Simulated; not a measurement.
Some isomers of C6H11, charge -1, singlet:

A. [CH-]=C(C)CCC
B. [CH2-]/C=C\C(C)C
C. C/C=[C-]\C(C)C
D. [CH2-]/C(=C\C)CC
E. C/[C-]=C(\C)CC
F. [CH2-]/C=C\CCC

Quantity: relative energy (electronic energy difference), kcal/mol. Geometries: B3LYP-D3(BJ)/def2-TZVP minima from the program, one conformer each, not searched for the lowest. Cores are frozen in the correlated levels unless marked. Spin-orbit coupling is left out. Non-relativistic. Basis-set limits of correlation are two-point, X^-3; Hartree-Fock from the larger set. [CCSD(T)-MP2]/basis is that difference in the basis named. Anions need diffuse functions, which plain sets lack and def2-D sets hold few of. Values are relative to the lowest entry of each level; other isomers of the formula, not listed, may lie lower.

```json
[
 {"": "A", "HF/aug-cc-pVDZ": "15.2", "r2SCAN0/def2-TZVPD": "21.6", "SCS-MP2/aug-cc-pVTZ": "19.7", "RI-MP2/CBS(aug-cc-pVTZ,aug-cc-pVQZ)+[CCSD(T)-MP2]/aug-cc-pVTZ": "19.2"},
 {"": "B", "HF/aug-cc-pVDZ": "0.0", "r2SCAN0/def2-TZVPD": "0.0", "SCS-MP2/aug-cc-pVTZ": "0.0", "RI-MP2/CBS(aug-cc-pVTZ,aug-cc-pVQZ)+[CCSD(T)-MP2]/aug-cc-pVTZ": "0.0"},
 {"": "C", "HF/aug-cc-pVDZ": "16.7", "r2SCAN0/def2-TZVPD": "20.9", "SCS-MP2/aug-cc-pVTZ": "19.6", "RI-MP2/CBS(aug-cc-pVTZ,aug-cc-pVQZ)+[CCSD(T)-MP2]/aug-cc-pVTZ": "18.9"},
 {"": "D", "HF/aug-cc-pVDZ": "0.6", "r2SCAN0/def2-TZVPD": "0.3", "SCS-MP2/aug-cc-pVTZ": "0.7", "RI-MP2/CBS(aug-cc-pVTZ,aug-cc-pVQZ)+[CCSD(T)-MP2]/aug-cc-pVTZ": "0.7"},
 {"": "E", "HF/aug-cc-pVDZ": "17.7", "r2SCAN0/def2-TZVPD": "21.1", "SCS-MP2/aug-cc-pVTZ": "20.1", "RI-MP2/CBS(aug-cc-pVTZ,aug-cc-pVQZ)+[CCSD(T)-MP2]/aug-cc-pVTZ": "19.3"},
 {"": "F", "HF/aug-cc-pVDZ": "0.7", "r2SCAN0/def2-TZVPD": "1.7", "SCS-MP2/aug-cc-pVTZ": "2.2", "RI-MP2/CBS(aug-cc-pVTZ,aug-cc-pVQZ)+[CCSD(T)-MP2]/aug-cc-pVTZ": "2.1"}
]
```
